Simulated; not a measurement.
Output of an unnamed-code run (abridged):

```
WARN dft: RAYON_NUM_THREADS=1 ignored (pool sized by the plan → 1); use --threads N
Pseudopotentials: kind: paw
Pseudopotential: Zn, paw, valence charge 12
Pseudopotential: Cu, paw, valence charge 19
Pseudopotential: Sn, paw, valence charge 14
Pseudopotential: Se, paw, valence charge 16
Crystal: 8 atoms, lattice volume = 199.913 Å³
Basis set: ecut = 420 eV, 3891 PW (Γ), exchange–correlation on 96×96×96 points (8 copies of the dense FFT grid, shifted against one another)
Bands: 77, of which v1, the nominal top of the filled ones, is band 64 counted from 1 (63 counted from 0)
Symmetry: 4 space group operations
Space group: I-4 (ITA 82), of the structure as read, at distance tolerance 5.8e-5 Å
k-points: 14 of 64 (time reversal used)
Initial density: superposition of atomic densities (chi_scale 0.1, normalization cell, long waves kept (reshape's long-wave potential 0.01 eV rms))
Initial wavefunctions: pseudopotential atomic-orbital guess
Eigensolver: davidson
Functional: x = pbe(κ = 0.804, μ = 0.2195149727645171), c = pbe(β = 0.06672455060314922)
SCF iter   1: F=—  HF=-44474.363089 eV  |F-HF|=—  |Δ(HF+E_count)|=         —  Δρ=5.37e-2  dr2=5.15e0  ethr=3.10e-3  ⟨swp⟩=6.2  Hψ=3990  notcnv=0
all-band conjugate gradients solve this SCF's bands
preconditioner: auto → Resta (q_TF=auto, 2.533 Å⁻¹)
SCF iter   2: F=—  HF=-44473.582386 eV  |F-HF|=—  |Δ(HF+E_count)|=   7.81e-1  S|Δr|=    0.00e0  Δρ=5.11e-2  dr2=2.87e0  ethr=3.10e-3  ⟨swp⟩=2.0  Hψ=1714  notcnv=0  defer=87
preconditioner: auto → Kerker (q_TF=auto, 2.533 Å⁻¹)
SCF iter   3: F=—  HF=-44473.266447 eV  |F-HF|=—  |Δ(HF+E_count)|=   3.16e-1  S|Δr|=    0.00e0  Δρ=2.04e-2  dr2=8.99e-1  ethr=2.24e-3  ⟨swp⟩=2.0  Hψ=2213  notcnv=0  defer=83
SCF iter   4: F=—  HF=-44473.116481 eV  |F-HF|=—  |Δ(HF+E_count)|=   1.50e-1  S|Δr|=    0.00e0  Δρ=1.01e-2  dr2=1.61e-1  ethr=7.02e-4  ⟨swp⟩=2.0  Hψ=1693  notcnv=0  defer=96
SCF iter   5: F=—  HF=-44473.109298 eV  |F-HF|=—  |Δ(HF+E_count)|=   7.18e-3  S|Δr|=    0.00e0  Δρ=7.10e-3  dr2=6.45e-2  ethr=1.26e-4  ⟨swp⟩=2.0  Hψ=1447  notcnv=0  defer=96
SCF iter   6: F=—  HF=-44473.102349 eV  |F-HF|=—  |Δ(HF+E_count)|=   6.95e-3  S|Δr|=    0.00e0  Δρ=1.88e-3  dr2=9.23e-3  ethr=5.04e-5  ⟨swp⟩=2.0  Hψ=1597  notcnv=0  defer=96
SCF iter   7: F=—  HF=-44473.104918 eV  |F-HF|=—  |Δ(HF+E_count)|=   2.57e-3  S|Δr|=    0.00e0  Δρ=2.12e-3  dr2=8.00e-3  ethr=7.21e-6  ⟨swp⟩=2.0  Hψ=1205  notcnv=0  defer=96
SCF iter   8: F=—  HF=-44473.106770 eV  |F-HF|=—  |Δ(HF+E_count)|=   1.85e-3  S|Δr|=    0.00e0  Δρ=2.46e-3  dr2=8.00e-3  ethr=6.25e-6  ⟨swp⟩=2.1  Hψ=1879  notcnv=0  defer=96
SCF iter   9: F=—  HF=-44473.105928 eV  |F-HF|=—  |Δ(HF+E_count)|=   8.43e-4  S|Δr|=    0.00e0  Δρ=8.39e-4  dr2=9.30e-4  ethr=6.25e-6  ⟨swp⟩=2.0  Hψ=1181  notcnv=0  defer=96
SCF iter  10: F=—  HF=-44473.106099 eV  |F-HF|=—  |Δ(HF+E_count)|=   1.71e-4  S|Δr|=    0.00e0  Δρ=2.63e-4  dr2=1.04e-4  ethr=7.27e-7  ⟨swp⟩=2.0  Hψ=1250  notcnv=0  defer=96
SCF iter  11: F=—  HF=-44473.106193 eV  |F-HF|=—  |Δ(HF+E_count)|=   9.39e-5  S|Δr|=    0.00e0  Δρ=7.71e-5  dr2=1.11e-5  ethr=8.15e-8  ⟨swp⟩=2.0  Hψ=1436  notcnv=0  defer=96
SCF iter  12: F=—  HF=-44473.106173 eV  |F-HF|=—  |Δ(HF+E_count)|=   1.98e-5  S|Δr|=    0.00e0  Δρ=6.61e-5  dr2=6.11e-6  ethr=8.63e-9  ⟨swp⟩=2.0  Hψ=1485  notcnv=0  defer=96
SCF iter  13: F=—  HF=-44473.106173 eV  |F-HF|=—  |Δ(HF+E_count)|=   4.06e-7  S|Δr|=    0.00e0  Δρ=4.19e-5  dr2=2.66e-6  ethr=4.78e-9  ⟨swp⟩=2.0  Hψ=1876  notcnv=0  defer=96
SCF iter  14: F=—  HF=-44473.106173 eV  |F-HF|=—  |Δ(HF+E_count)|=   2.87e-7  S|Δr|=    0.00e0  Δρ=1.13e-5  dr2=3.66e-7  ethr=2.08e-9  ⟨swp⟩=2.0  Hψ=1365  notcnv=0  defer=96
SCF iter  15: F=-44473.106173 eV  HF=-44473.106173 eV  |F-HF|=6.30e-8  |Δ(HF+E_count)|=   9.02e-8  S|Δr|=    0.00e0  Δρ=7.01e-6  dr2=9.06e-8  ethr=7.81e-11  ⟨swp⟩=9.7  Hψ=5961  notcnv=0
SCF 1 converged in 15 iterations: F = -44473.106173 eV  dr2 = 9.06e-8
SCF converged after 15 iterations
Stability not checked (fill_not_monotonic)
Free energy (F): -44473.106173 eV
Harris-Foulkes:  -44473.106173 eV  (|F-HF|=6.30e-8)
Internal energy: -44473.128953 eV  (E = F + TS)
E sigma→0 (E₀):  -44473.111868 eV
Entropy (-TS):   0.022780 eV (2.848 meV/atom)
Fermi energy:    7.261807 eV
Step filling:    the computed levels leave a gap of 0.0476 eV = 0.2 smearing widths
--- Per-component energies (eV) ---
  E_band       = -2765.473114
  E_kinetic    = 1271.208544
  E_local      = -27010.556843  (includes V_loc(G=0)·N_el)
  E_nonlocal   = 1346.317715
  E_hartree    = 12645.565872
  E_xc         = -676.131267
  E_vxc        = -662.169722  (∫ρ·V_xc dr)
  E_paw        = -18430.309682  (= ΣΔE_a)
  E_vpaw       = -3001.406536  (= ΣTr[D̂ρ^β])
  E_aug_tail   = 0.000543  (compensation charges beyond the density's cutoff)
  E_ewald      = -13619.223835
  E_smearing   = 0.022780  (= −TS)
  E_closure    = 0.000000  (closes the sum)
  Σ components = -44473.106173   (vs F -44473.106173, Δ=0.00e0)
--- Forces (eV/Å), atoms counted from 1 ---
  atom   1  Zn    -0.00000000     0.00000000     0.00000000
  atom   2  Cu     0.00000000    -0.00000000     0.00000000
  atom   3  Cu    -0.00000000    -0.00000000     0.00000000
  atom   4  Sn     0.00000000    -0.00000000     0.00000000
  atom   5  Se     0.06686427    -0.03421797     0.00316459
  atom   6  Se    -0.03421797    -0.06686427    -0.00316459
  atom   7  Se    -0.06686427     0.03421797     0.00316459
  atom   8  Se     0.03421797     0.06686427    -0.00316459
  max |Σ_I F_I| component: 2.78e-17 eV/Å
--- Stress (GPa, compression-positive) ---
       -2.226828       0.000000      -0.000000
       -0.000000      -2.226828      -0.000000
       -0.000000      -0.000000      -2.075986
  P = ⅓ Tr σ = -2.1765 GPa (-21.765 kbar)
  The stress holds the Pulay correction. Without it, at fixed plane waves, as pw.x and ABINIT print it: P = -2.2220 GPa
--- Band table (eV; the first three rows and the last of 14) ---
  k-point 0: bands = ["-104.2467", "-104.2182", "-61.6986", "-61.6304", "-61.6304", "-61.6183", "-61.6183", "-61.5891", "-40.5633", "-40.5633", "-40.5632", "-40.5632", "-40.5383", "-40.5383", "-40.5383", "-40.5383", "-40.5166", "-40.5165", [...]
  k-point 1: bands = ["-104.2467", "-104.2182", "-61.6986", "-61.6304", "-61.6304", "-61.6183", "-61.6183", "-61.5891", "-40.5633", "-40.5633", "-40.5632", "-40.5632", "-40.5383", "-40.5383", "-40.5383", "-40.5383", "-40.5165", "-40.5165", [...]
  k-point 2: bands = ["-104.2467", "-104.2182", "-61.6986", "-61.6304", "-61.6304", "-61.6183", "-61.6183", "-61.5891", "-40.5633", "-40.5633", "-40.5633", "-40.5632", "-40.5383", "-40.5383", "-40.5383", "-40.5383", "-40.5165", "-40.5165", [...]
  k-point 13: bands = ["-104.2467", "-104.2182", "-61.6986", "-61.6304", "-61.6304", "-61.6183", "-61.6183", "-61.5891", "-40.5634", "-40.5633", "-40.5632", "-40.5632", "-40.5383", "-40.5383", "-40.5383", "-40.5383", "-40.5166", "-40.5165", [...]
```

The structure:

```
CELL_PARAMETERS angstrom
     -2.92892     2.92892     5.82593
      2.92892    -2.92892     5.82593
      2.92892     2.92892    -5.82593
ATOMIC_POSITIONS crystal
  Zn 0.75000 0.25000 0.50000
  Cu 0.25000 0.75000 0.50000
  Cu 0.00000 0.00000 0.00000
  Sn 0.50000 0.50000 0.00000
  Se 0.62975 0.63653 0.52624
  Se 0.36347 0.88971 0.99322
  Se 0.11029 0.10351 0.47376
  Se 0.89649 0.37025 0.00678
```

### Question
Reconstruct the input of this run.

### Answer
Other spellings and defaults could give the same log, and not every line can be read from it. The input that was run (DFT, PBE, plane waves, PAW files):

Input for the unnamed code:
```yaml
# ZnCu2SnSe4
crystal:
  lattice:
    - [-2.928920, 2.928920, 5.825927]
    - [2.928920, -2.928920, 5.825927]
    - [2.928920, 2.928920, -5.825927]
  atoms:
    - { symbol: Zn, position: [0.750000, 0.250000, 0.500000] }
    - { symbol: Cu, position: [0.250000, 0.750000, 0.500000] }
    - { symbol: Cu, position: [0.000000, 0.000000, 0.000000] }
    - { symbol: Sn, position: [0.500000, 0.500000, 0.000000] }
    - { symbol: Se, position: [0.629750, 0.636530, 0.526240] }
    - { symbol: Se, position: [0.363470, 0.889710, 0.993220] }
    - { symbol: Se, position: [0.110290, 0.103510, 0.473760] }
    - { symbol: Se, position: [0.896490, 0.370250, 0.006780] }
basis:
  ecutwfc: 420.0
kpoints:
  mp_grid: { grid: [4, 4, 4] }
hamiltonian:
  xc: pbe
  pseudopotentials: { paw: { folder: ./paw }, kind: paw }
scf:
  occupations: { method: methfessel_paxton, width: 0.272 }
output:
  forces: true
  eigenvalues: true
  stress: true
```

The starting cell comes from a database of computed structures (which also holds hypothetical and non-ambient phases and stackings), without a prior relaxation at this level. Its lattice was rescaled by a random factor within 2.5 % of one. Spin polarisation is off. The unnamed code's pressure includes its estimate of the finite-basis (Pulay) stress. The run gives no clean gap (levels at the Fermi energy touch, overlap or are partly filled at this smearing), which alone does not show that the compound is a metal.

The unnamed code is a program for electronic structure.
